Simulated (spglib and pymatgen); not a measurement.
Film: As, Cmce (No. 64), a = 3.6519 Å, b = 11.3868 Å, c = 4.7399 Å, α = β = γ = 90.00°.

Substrate: InP, F-43m (No. 216), a = b = c = 5.9039 Å, α = β = γ = 90.00°; face (110).

Question: Find a small coincidence cell for low-index faces of As on InP (110), and its misfit.

Answer: This is not unique; one that fits is lattice matching after Zur and McGill, cells up to 250 Å², about 3 % in length and 1 % in angle, strain as put on the film; geometry alone, chemistry at the interface ignored.

| film face | film meshes | substrate meshes | area (Å²) | side 1 (Å) | side 2 (Å) | angle (°) | strain 1 (%) | strain 2 (%) |
|---|---|---|---|---|---|---|---|---|
| (100) | none | – | – | – | – | – | – | – |
| (010) | 10 | 7 | 172.5 | 10.23 | 17.21 | 78.6 | +0.7 | -1.2 |
| (001) | 11 | 9 | 221.8 | 5.90 | 37.57 | 90.0 | -1.3 | -1.8 |
| (110) | 6 | 7 | 172.5 | 5.90 | 29.22 | 90.0 | -1.3 | +2.8 |

InP: Coordinates from mp-20351 of the Materials Project (computed, not measured).

Coordinates from mp-158 of the Materials Project (computed, not measured). Analysis: spglib and pymatgen, 0.01 Å.
